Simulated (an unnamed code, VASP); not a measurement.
**BBr2 in two plane-wave programs**

Wanted: the spread between two codes on one cell, functional and k mesh. The cell is invented: other elements were put on sites of a known structure type. It may not be a known or stable phase. The cell is taken from a series of VASP runs on this material, whose earlier steps may have relaxed, scaled or displaced it; both programs get it as it stands.

Main program and level: unnamed code; plane waves, with VASP 6.6.1 beside it; band structure at r2SCAN.

### 1. The structure

It takes space group I4/mmm (No. 139, tetragonal). The conventional cell has a = 5.313 Å, b = 5.313 Å, c = 5.749 Å, α = 90.00°, β = 90.00°, γ = 90.00°. Nearest to B lie 8 Br at 3.02 Å. Br has 2 Br at 2.87 Å nearest. Farther neighbours and most contacts between anions are not listed.

### 2. The unnamed code: band structure, r2SCAN

The unnamed code runs on its default PAW (the set named soft_2) files.

A single point gives forces, pressure and levels at one fixed geometry, so differences don't come from the geometry; what else differs is listed under the comparison.

The input, input.yaml:

```yaml
crystal:
  lattice:
    - [-2.6564990446, 2.6564990446, 2.8743549854]
    - [2.6564990446, -2.6564990446, 2.8743549854]
    - [2.6564990446, 2.6564990446, -2.8743549854]
  atoms:
    - { symbol: B, position: [0.0, 0.0, 0.0] }
    - { symbol: Br, position: [0.75, 0.25, 0.5] }
    - { symbol: Br, position: [0.25, 0.75, 0.5] }
hamiltonian:
  xc: r2scan
  pseudopotentials: { kind: paw }
kpoints:
  mp_grid: { grid: [7, 7, 7] }
  band_path:
    path:
      - [0.0, 0.0, 0.0]
      - [0.0, 0.0, 0.2]
      - [0.0, 0.0, 0.4]
      - [-0.05694, 0.05694, 0.5]
      - [-0.22778, 0.22778, 0.5]
      - [-0.39861, 0.39861, 0.5]
      - [-0.4368, 0.4368, 0.49028]
      - [-0.45139, 0.45139, 0.47569]
      - [-0.46354, 0.46354, 0.46354]
      - [-0.27812, 0.27812, 0.27812]
      - [-0.09271, 0.09271, 0.09271]
      - [0.06667, 0.06667, -0.06667]
      - [0.26667, 0.26667, -0.26667]
      - [0.46667, 0.46667, -0.46667]
      - [0.49028, 0.50972, -0.49028]
      - [0.47569, 0.52431, -0.47569]
      - [0.46354, 0.53646, -0.46354]
      - [0.27812, 0.52188, -0.27812]
      - [0.09271, 0.50729, -0.09271]
      - [0.03333, 0.46667, 0.03333]
      - [0.13333, 0.36667, 0.13333]
      - [0.23333, 0.26667, 0.23333]
      - [0.31667, 0.31667, 0.06945]
      - [0.41667, 0.41667, -0.20139]
      - [0.5, 0.5, -0.42708]
      - [0.5, 0.5, -0.45625]
      - [0.5, 0.5, -0.48542]
      - [0.03333, 0.03333, 0.46667]
      - [0.13333, 0.13333, 0.36667]
      - [0.25, 0.25, 0.25]
    npoints: 1
scf:
  occupations: { method: fermi_dirac, width: 0.05 }
  n_extra_bands: 7
output:
  forces: true
  stress: true
  eigenvalues: true
```

On the command line:

```bash
dft run input.yaml --threads 2 --pin off --max-ram 4608MiB --backend cpu --events-out ev --progress --plain --runs-dir out
```

Numbers of over 12 decimals in the logs are rounded to 6 here.

Log:

```text
scf.n_extra_bands = 7 over 9 filled bands (N_el = 17.0): the run solves 16 bands
Engine: dft, aarch64-unknown-linux-gnu
Pseudopotentials: kind: paw
Pseudopotential: B, paw, valence charge 3, recommended cutoff 500 eV (meta_gga), B.paw
Pseudopotential: Br, paw, valence charge 7, recommended cutoff 500 eV (meta_gga), Br.paw
Functional definition: r2SCAN
  parameter k0 = 0.174
  parameter k1 = 0.065
  parameter a1 = 4.9479
  exchange = r2scan_x(k0 = k0, k1 = k1, a1 = a1)
  correlation = r2scan_c
Crystal: 3 atoms, lattice volume = 81.137 Å³
Basis set: ecut = 500 eV, 2059 PW (Γ), exchange–correlation on 144×144×144 points (64 copies of the dense FFT grid, shifted against one another)
Bands: 16, of which v1, the nominal top of the filled ones, is band 9 counted from 1 (8 counted from 0)
Symmetry: 16 space group operations
Space group: I4/mmm (ITA 139), of the structure as read, at distance tolerance 4.3e-5 Å
k-points: 40 of 343
Non-local potential: B, projectors of the file, l = 0: 2, l = 1: 2, l = 2: 1
Non-local potential: Br, projectors of the file, l = 0: 2, l = 1: 2, l = 2: 2
PAW form: soft (Blöchl's): semilocal exchange-correlation on the pseudo side does not see the compensation charge
PAW frozen core: B, regenerated for the run's functional (the file was generated under x = pbe(κ = 0.804, μ = 0.219515), c = pbe(β = 0.066725))
PAW frozen core: Br, regenerated for the run's functional (the file was generated under x = pbe(κ = 0.804, μ = 0.219515), c = pbe(β = 0.066725))
PAW one-centre angular grid: B, 302 points (default); XC on 160 Gauss nodes
PAW one-centre angular grid: Br, 302 points (default); XC on 160 Gauss nodes
Initial density: superposition of atomic densities (neutral atoms: chi_scale 0, normalization atom), corrected by the library's trained network
Initial wavefunctions: pseudopotential atomic-orbital guess
Functional: x = r2scan, c = r2scan; τ floored in thin density (d = 2e-4 eV/Å³)
SCF iter   1: F=—  HF=-5738.369985 eV  |F-HF|=—  |Δ(HF+E_count)|=         —  Δρ=4.76e-3  dr2=4.80e-2  dr2_τ=1.59e-2  ethr=1.77e-3  ⟨swp⟩=8.3  Hψ=4184  notcnv=0
preconditioner: auto → LDOS  [metal: Δε(μ)=0.100 eV  Ē_g=12.227 eV  σ=0.050 eV  W_gap=0.40  n_scr=12 (ndim 8)  ℏωp=17.0 eV  f_vac=0.044  D(μ)=1.54/eV (n_scr^D=12)  β→1.0]
SCF iter   2: F=—  HF=-5738.366383 eV  |F-HF|=—  |Δ(HF+E_count)|=   3.60e-3  Δρ=2.33e-3  dr2=6.41e-3  dr2_τ=7.84e-4  ethr=2.82e-4  ⟨swp⟩=2.5  Hψ=1449  notcnv=0  defer=112
SCF iter   3: F=—  HF=-5738.364542 eV  |F-HF|=—  |Δ(HF+E_count)|=   1.84e-3  Δρ=3.08e-4  dr2=1.60e-4  dr2_τ=6.37e-6  ethr=3.77e-5  ⟨swp⟩=2.5  Hψ=991  notcnv=0  defer=112
SCF iter   4: F=—  HF=-5738.364534 eV  |F-HF|=—  |Δ(HF+E_count)|=   8.75e-6  Δρ=5.26e-5  dr2=1.90e-6  dr2_τ=1.67e-7  ethr=9.41e-7  ⟨swp⟩=2.7  Hψ=858  notcnv=0  defer=112
SCF iter   5: F=—  HF=-5738.364538 eV  |F-HF|=—  |Δ(HF+E_count)|=   4.62e-6  Δρ=9.01e-6  dr2=5.89e-8  dr2_τ=2.80e-9  ethr=1.11e-8  ⟨swp⟩=2.0  Hψ=860  notcnv=0  defer=112
SCF iter   6: F=-5738.364538 eV  HF=-5738.364538 eV  |F-HF|=1.14e-9  |Δ(HF+E_count)|=   9.78e-8  Δρ=9.30e-7  dr2=4.72e-10  dr2_τ=3.76e-11  ethr=3.47e-10  ⟨swp⟩=8.6  Hψ=3620  notcnv=0
SCF 1 converged in 6 iterations: F = -5738.364538 eV  dr2 = 4.72e-10
  greatest PAW one-centre occupation: 0.924 electrons in one spin orbital (limit 2), on the Br atom at site 2 (counted from 0), in its partial waves of l = 0
NSCF: frozen V_eff on 30 k-points
SCF converged after 6 iterations
Free energy (F): -5738.364538 eV
Harris-Foulkes:  -5738.364538 eV  (|F-HF|=1.14e-9)
Internal energy: -5738.353197 eV  (E = F + TS)
E sigma→0 (E₀):  -5738.358868 eV
Entropy (-TS):   -0.011341 eV (-3.780 meV/atom)
Fermi energy:    2.181293 eV
--- Per-component energies (eV) ---
  E_band       = -57.508409
  E_kinetic    = 291.850892
  E_local      = -474.510652  (includes V_loc(G=0)·N_el)
  E_nonlocal   = 157.899606
  E_hartree    = 118.054980
  E_xc         = -523.453846
  E_vxc        = -257.271621  (∫ρ·V_xc dr)
  E_paw        = -4620.733138  (= ΣΔE_a)
  E_vpaw       = -24.454745  (= ΣTr[D̂ρ^β])
  E_aug_tail   = 0.000000  (compensation charges beyond the density's cutoff)
  E_vtau       = 12.868335  (kinetic-family band-sum trace: ∫τ·v_τ [+ j·A + Jᵃ·Aᵃ] dr)
  E_ewald      = -687.126211
  E_core_change = -0.334829  (= ΣΔE_core)
  E_smearing   = -0.011341  (= −TS)
  E_closure    = -0.000000  (closes the sum)
  Σ components = -5738.364538   (vs F -5738.364538, Δ=0.00e0)
--- Forces (eV/Å), atoms counted from 1 ---
  atom   1  B     -0.00000000     0.00000000     0.00000000
  atom   2  Br     0.00000000     0.00000000     0.00000000
  atom   3  Br     0.00000000     0.00000000     0.00000000
  max |Σ_I F_I| component: 2.78e-17 eV/Å
--- Stress (GPa, compression-positive) ---
       -1.201566      -0.000000       0.000000
       -0.000000      -1.201566      -0.000000
        0.000000      -0.000000      -2.231296
  P = ⅓ Tr σ = -1.5448 GPa (-15.448 kbar)
--- Band table (eV; the first three rows and the last of 40) ---
  k-point 0: bands = [... 5 lower, -0.1394, 0.2175, 0.2175, 3.2030, 4.5587, 4.6285, 4.6285, 9.5561, ... 3 higher]
  k-point 1: bands = [... 5 lower, 0.0243, 0.2386, 0.4710, 3.3870, 4.4717, 4.7398, 4.7675, 9.9427, ... 3 higher]
  k-point 2: bands = [... 5 lower, 0.2313, 0.7115, 1.0963, 3.6627, 4.2844, 4.8993, 5.3193, 9.8320, ... 3 higher]
  k-point 39: bands = [... 5 lower, -0.5889, 1.3299, 1.4722, 3.9568, 4.5276, 5.8684, 5.9507, 9.7927, ... 3 higher]
```

Wall time 9.9 s (2 threads of Arm Neoverse N1, shared host); peak memory 0.54 GiB.

In the SCF lines HF is the Harris–Foulkes energy and dr2 the Hartree energy of the density residual, in eV; the loop may stop once dr2 is under the threshold and the program's other checks hold. Hψ counts applications of the Hamiltonian.

### 3. VASP: band structure, r2SCAN

The same cell, functional, mesh and smearing now go to VASP, with its own data sets and cutoff.

Lines of VASP's logs that name or quote its potential files are left out.

The input, INCAR:

```
SYSTEM = BBr2
PREC = Accurate
ENCUT = 420
EDIFF = 1E-06
NELM = 100
ISMEAR = -1
SIGMA = 0.05
LREAL = .FALSE.
ALGO = Normal
METAGGA = R2SCAN
LASPH = .TRUE.
NBANDS = 21
LORBIT = 11
LWAVE = .FALSE.
LCHARG = .FALSE.
```

The input, POSCAR:

```
BBr2
1.0
   -2.6564990446      2.6564990446      2.8743549854
    2.6564990446     -2.6564990446      2.8743549854
    2.6564990446      2.6564990446     -2.8743549854
B Br
1 2
Direct
    0.0000000000      0.0000000000      0.0000000000
    0.7500000000      0.2500000000      0.5000000000
    0.2500000000      0.7500000000      0.5000000000
```

The input, KPOINTS:

```
Automatic mesh
0
Gamma
7 7 7
0 0 0
```

The input, KPOINTS_OPT:

```
Line mode
16
Line-mode
Reciprocal
  0.00000000   0.00000000   0.00000000 GAMMA
  0.00000000   0.00000000   0.50000000 X

  0.00000000   0.00000000   0.50000000 X
 -0.42707930   0.42707930   0.50000000 Y

 -0.42707930   0.42707930   0.50000000 Y
 -0.46353965   0.46353965   0.46353965 S

 -0.46353965   0.46353965   0.46353965 S
  0.00000000   0.00000000   0.00000000 GAMMA

  0.00000000   0.00000000   0.00000000 GAMMA
  0.50000000   0.50000000  -0.50000000 Z

  0.50000000   0.50000000  -0.50000000 Z
  0.46353965   0.53646035  -0.46353965 S1

  0.46353965   0.53646035  -0.46353965 S1
  0.00000000   0.50000000   0.00000000 N

  0.00000000   0.50000000   0.00000000 N
  0.25000000   0.25000000   0.25000000 P

  0.25000000   0.25000000   0.25000000 P
  0.50000000   0.50000000  -0.42707930 Y1

  0.50000000   0.50000000  -0.42707930 Y1
  0.50000000   0.50000000  -0.50000000 Z

  0.00000000   0.00000000   0.50000000 X
  0.25000000   0.25000000   0.25000000 P
```

Potentials, in the order of the species: B and Br (PBE family, release 64).

On the command line:

```bash
mpirun -np 1 vasp_std
```

Log:

```text
[banner, memory and clock lines left out]
running    1 mpi-ranks, on    1 nodes
 distrk:  each k-point on    1 cores,    1 groups
 distr:  one band on    1 cores,    1 groups

 POSCAR found type information on POSCAR B Br
 POSCAR found :  2 types and       3 ions
|                                                                             |
|               ----> ADVICE to this user running VASP <----                  |
|                                                                             |
|     You enforced a specific xc type in the INCAR file but a different       |
|     [... a line on the potential file left out ...]
|     I HOPE YOU KNOW WHAT YOU ARE DOING!                                     |
|                                                                             |

 LDA part: xc-table for (None), standard interpolation
 POSCAR, INCAR and KPOINTS ok, starting setup
 FFT: planning ... GRIDC
 FFT: planning ... GRID_SOFT
 FFT: planning ... GRID
 WAVECAR not read
 entering main loop
       N       E                     dE             d eps       ncg     rms          rms(c)
DAV:   1     0.433959917208E+02    0.43396E+02   -0.56545E+03  1680   0.567E+02
DAV:   2    -0.292666995743E+02   -0.72663E+02   -0.66592E+02  2211   0.118E+02
DAV:   3    -0.341765134364E+02   -0.49098E+01   -0.48392E+01  2066   0.324E+01
DAV:   4    -0.342105812573E+02   -0.34068E-01   -0.34057E-01  2021   0.312E+00
DAV:   5    -0.342107779722E+02   -0.19671E-03   -0.19671E-03  2142   0.244E-01    0.585E+00
DAV:   6    -0.299805767269E+02    0.42302E+01   -0.57550E-01  1760   0.494E+00    0.345E+00
DAV:   7    -0.299566311361E+02    0.23946E-01   -0.13527E-01  2033   0.191E+00    0.691E-01
DAV:   8    -0.299548923141E+02    0.17388E-02   -0.24043E-02  1895   0.798E-01    0.403E-01
DAV:   9    -0.299549338444E+02   -0.41530E-04   -0.15809E-03  2051   0.221E-01    0.959E-02
DAV:  10    -0.299550928395E+02   -0.15900E-03   -0.38359E-04  1906   0.982E-02    0.332E-02
DAV:  11    -0.299551633778E+02   -0.70538E-04   -0.10822E-04  1958   0.524E-02    0.106E-02
DAV:  12    -0.299551617479E+02    0.16299E-05   -0.18472E-06  2011   0.709E-03    0.836E-03
DAV:  13    -0.299551617023E+02    0.45581E-07   -0.61878E-07  1630   0.482E-03
   1 F= -.29955162E+02 E0= -.29949468E+02  d E =-.113876E-01
 Start KPOINTS_OPT (optional k-point list driver)
k-point batch [1-40\176]
       N       E                     dE             ncg
DAV:   1    -0.614442952870E+03   -0.15095E+05     1680
DAV:   2    -0.338765501551E+04   -0.27732E+04     2247
DAV:   3    -0.356449937424E+04   -0.17684E+03     2050
DAV:   4    -0.356571106319E+04   -0.12117E+01     2021
DAV:   5    -0.356571870832E+04   -0.76451E-02     2088
DAV:   6    -0.356571879292E+04   -0.84602E-04     2124
DAV:   7    -0.356571879393E+04   -0.10117E-05     1746
DAV:   8    -0.356571879405E+04   -0.12149E-06     1379
[...]
k-point batch [161-176\176]
       N       E                     dE             ncg
DAV:   1     0.114664104675E+05   -0.71043E+04      672
DAV:   2     0.103186083550E+05   -0.11478E+04      905
DAV:   3     0.102431633775E+05   -0.75445E+02      822
DAV:   4     0.102426428358E+05   -0.52054E+00      770
DAV:   5     0.102426396160E+05   -0.32197E-02      816
DAV:   6     0.102426395817E+05   -0.34322E-04      842
DAV:   7     0.102426395813E+05   -0.39621E-06      698
```

OUTCAR, selected parts (step 3):

```text
ion  position               nearest neighbor table
   1  0.000  0.000  0.000-
   2  0.750  0.250  0.500-
   3  0.250  0.750  0.500-

  LATTYP: Found a body centered tetragonal cell.
 ALAT       =     5.3129980892
 C/A-ratio  =     1.0820086652

 Subroutine GETGRP returns: Found 16 space group operations
 (whereof 16 operations were pure point group operations)

The static configuration has the point symmetry D_4h.

 Found     40 irreducible k-points:

   k-points           NKPTS =     40   k-points in BZ     NKDIM =     40   number of bands    NBANDS=     21

   dimension x,y,z NGX =    32 NGY =   32 NGZ =   32
   dimension x,y,z NGXF=    64 NGYF=   64 NGZF=   64

   ENCUT  =  420.0 eV  30.87 Ry    5.56 a.u.   7.90  7.90  7.90*2*pi/ulx,y,z

   NELECT =      17.0000    total number of electrons

 k-points in reciprocal lattice and weights: Automatic mesh
   0.00000000  0.00000000  0.00000000       0.003
   0.14285714  0.00000000  0.00000000       0.023
   0.28571429  0.00000000  0.00000000       0.023
   0.42857143  0.00000000  0.00000000       0.023
   0.14285714  0.14285714  0.00000000       0.023
   0.28571429  0.14285714 -0.00000000       0.047
   0.42857143  0.14285714 -0.00000000       0.047
  -0.42857143  0.14285714 -0.00000000       0.047
  -0.28571429  0.14285714  0.00000000       0.047
[...]
-0.42857143  0.42857143  0.42857143       0.012
  -0.42857143 -0.42857143  0.42857143       0.006

 average (electrostatic) potential at core
       1 -35.4689       2 -69.7119       3 -69.7119

 E-fermi :   0.3066

 k-point     1 :       0.0000    0.0000    0.0000
  band No.  band energies     occupation
    ...
      4      -3.8689      2.00000
      5      -2.0063      2.00000
      6      -2.0063      2.00000
      7      -1.6500      2.00000
      8      -1.6500      2.00000
      9       1.3282      0.00000
     10       2.6845      0.00000
     11       2.7591      0.00000
     12       2.7591      0.00000
     13       7.6901      0.00000
    ...

 k-point     2 :       0.1429    0.0000    0.0000
  band No.  band energies     occupation
    ...
      4      -4.0683      2.00000
      5      -2.1269      2.00000
      6      -1.8121      2.00000
      7      -1.6793      2.00000
      8      -1.6136      2.00000
      9       1.0782      0.00000
     10       2.6155      0.00000
     11       2.8479      0.00000
     12       2.9830      0.00000
     13       8.0637      0.00000
    ...

 k-point     3 :       0.2857    0.0000    0.0000
  band No.  band energies     occupation
    ...
      5      -2.3537      2.00000
      6      -2.0595      2.00000
      7      -1.7629      2.00000
      8      -1.0825      2.00000
      9       0.2303      1.64311
     10       2.7898      0.00000
     11       3.0703      0.00000
     12       3.4773      0.00000
     13       8.4920      0.00000
     14       9.0727      0.00000
    ...

  Total       -0.6380013     -0.6380013     -1.1610767      0.0000000      0.0000000      0.0000000
  in kB      -12.5983136    -12.5983136    -22.9272394      0.0000000      0.0000000      0.0000000
  external PRESSURE =     -16.0412889 kB  Pullay stress =       0.0000000 kB

  energy-cutoff  :      420.00
  volume of cell :       81.14
      direct lattice vectors                 reciprocal lattice vectors
    -2.656499045  2.656499045  2.874354985     0.000000000  0.188217647  0.173952070
     2.656499045 -2.656499045  2.874354985     0.188217647  0.000000000  0.173952070
     2.656499045  2.656499045 -2.874354985     0.188217647  0.188217647  0.000000000

 POSITION                                       TOTAL-FORCE (eV/Angst)
 -----------------------------------------------------------------------------------
      0.00000      0.00000      0.00000        -0.000000      0.000000      0.000000
      0.00000      2.65650      1.43718        -0.000000     -0.000000     -0.000000
      2.65650      0.00000      1.43718         0.000000      0.000000     -0.000000
 -----------------------------------------------------------------------------------
    total drift:                               -0.000000      0.000000      0.000000

  FREE ENERGIE OF THE ION-ELECTRON SYSTEM (eV)
  ---------------------------------------------------
  free  energy   TOTEN  =       -29.9551617023 eV

  energy  without entropy=      -29.9437741178  energy(sigma->0) =      -29.94946791

 total charge
# of ion       s       p       d       tot
------------------------------------------
    1        1.032   0.232   0.000   1.264
    2        1.638   3.117   0.020   4.775
    3        1.638   3.117   0.020   4.775
--------------------------------------------------
tot          4.308   6.466   0.040  10.814

[... 3 further parts left out ...]
```

This run has no spin polarisation. Its electron count is odd, so without a moment it is a metal by construction. Spin-orbit coupling is off here; it would split degenerate levels.

### 4. Differences

Known differences besides the potentials themselves: VASP keeps PBE cores, the unnamed code makes them for the functional; the cutoff is 500 eV in the unnamed code and 420 eV in VASP. Total energies have different zeros and are not compared.

Both answers:

| quantity | unnamed code | VASP | difference |
| --- | --- | --- | --- |
| pressure (GPa) | -1.54 | -1.60 | +0.06 |

Levels from 3 eV below to 2 eV above the Fermi level differ by 6 meV r.m.s. and 9 meV at most; each VASP level is matched to the nearest of the unnamed code, which flatters the figure a little. The unnamed code's pressure holds a Pulay correction of 0.02 GPa; VASP's holds none.

### 5. Summary of results

| Property | Result |
| --- | --- |
| r.m.s. difference of levels near the Fermi level (band structure, r2SCAN) | 5.7 meV |

What this shows: The r.m.s. difference of levels near the Fermi level is 5.7 meV (band structure, r2SCAN), within the 80 meV picked in this series as the mark of a large difference. Such differences can come from data sets, numerical settings and the points named under the comparisons, not from the functional's error against experiment.

[Lines on the potential files, build, host, timing and source positions are cut from VASP's logs without a mark.]

[Logs are printed without paths, hosts, clocks, repeated set-up lines and the standing remarks that a program may print on its own settings, such as how far it seeks lower states.]

[Hosts, paths, dates, database ids (printed as entryN), source tags and the programs' standing remarks are cut or masked in the printed files.]
